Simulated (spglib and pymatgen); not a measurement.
```cif
data_I12La20Si20
_chemical_formula_sum 'La20 Si20 I12'
_space_group_name_H-M_alt 'C2/m'
_space_group_IT_number 12
_space_group_name_Hall '-C 2y'
_cell_length_a 24.21952
_cell_length_b 4.27655
_cell_length_c 15.85779
_cell_angle_alpha 90.000
_cell_angle_beta 110.459
_cell_angle_gamma 90.000
loop_
_space_group_symop_operation_xyz
  'x, y, z'
  '-x, -y, -z'
  '-x, y, -z'
  'x, -y, z'
  'x+1/2, y+1/2, z'
  '-x+1/2, -y+1/2, -z'
  '-x+1/2, y+1/2, -z'
  'x+1/2, -y+1/2, z'
loop_
_atom_site_label
_atom_site_type_symbol
_atom_site_symmetry_multiplicity
_atom_site_Wyckoff_symbol
_atom_site_fract_x
_atom_site_fract_y
_atom_site_fract_z
_atom_site_occupancy
La1 La 4 i 0.16200 0.50000 0.05820 1
La2 La 4 i 0.08590 0.00000 0.56270 1
La3 La 4 i 0.01660 0.00000 0.29110 1
La4 La 4 i 0.16410 0.00000 0.83400 1
La5 La 4 i 0.26150 0.00000 0.67070 1
Si1 Si 4 i 0.00790 0.50000 0.42750 1
Si2 Si 4 i 0.42420 0.00000 0.29470 1
Si3 Si 4 i 0.25020 0.00000 0.03950 1
Si4 Si 4 i 0.32810 0.00000 0.31810 1
Si5 Si 4 i 0.24130 0.00000 0.18990 1
I1 I 4 i 0.09090 0.50000 0.20480 1
I2 I 4 i 0.06080 0.00000 0.93300 1
I3 I 4 i 0.17300 0.00000 0.43720 1
```

### Question
Which lines does a powder of this crystal give with Cu Kα1 radiation (λ = 1.54056 Å)?

### Answer
Simulated powder pattern, Cu Kα1, λ = 1.54056 Å (kinematic, ideal powder, no thermal factors, no anomalous dispersion; the 30 strongest lines at most, above 1 %, up to 2θ = 90°):

| 2θ (°) | d (Å) | I/Imax (%) | hkl |
|---|---|---|---|
| 21.12 | 4.203 | 20 | (110) |
| 21.58 | 4.114 | 40 | (-1 1 1) |
| 22.79 | 3.899 | 14 | (402) |
| 24.82 | 3.584 | 22 | (-3 1 2) |
| 24.99 | 3.560 | 18 | (112) |
| 25.63 | 3.473 | 19 | (311) |
| 27.72 | 3.215 | 65 | (403) |
| 28.60 | 3.118 | 47 | (-4 0 5) |
| 29.50 | 3.026 | 20 | (-8 0 2) |
| 30.00 | 2.976 | 19 | (-5 1 3)+(602) |
| 30.32 | 2.945 | 20 | (-8 0 3) |
| 30.92 | 2.890 | 31 | (-3 1 4) |
| 32.45 | 2.757 | 51 | (313) |
| 33.37 | 2.683 | 100 | (-7 1 2) |
| 33.76 | 2.653 | 44 | (512) |
| 35.23 | 2.546 | 50 | (-3 1 5) |
| 42.23 | 2.138 | 42 | (020) |
| 42.31 | 2.135 | 9.3 | (10 0 1) |
| 48.08 | 1.891 | 15 | (12 0 0)+(223) |
| 49.01 | 1.857 | 16 | (008) |
| 49.29 | 1.847 | 11 | (117) |
| 51.27 | 1.781 | 24 | (423) |
| 51.40 | 1.776 | 14 | (11 1 1) |
| 51.80 | 1.763 | 18 | (-4 2 5) |
| 54.39 | 1.686 | 12 | (-11 1 7) |
| 58.31 | 1.581 | 11 | (716) |
| 62.82 | 1.478 | 10 | (-7 1 10) |
| 65.88 | 1.417 | 11 | (12 2 0) |
| 66.65 | 1.402 | 13 | (028) |
| 71.58 | 1.317 | 11 | (-7 3 2) |

Structure: Materials Project mp-570723, relaxed with DFT. (spglib and pymatgen; tolerance 0.01 Å.)
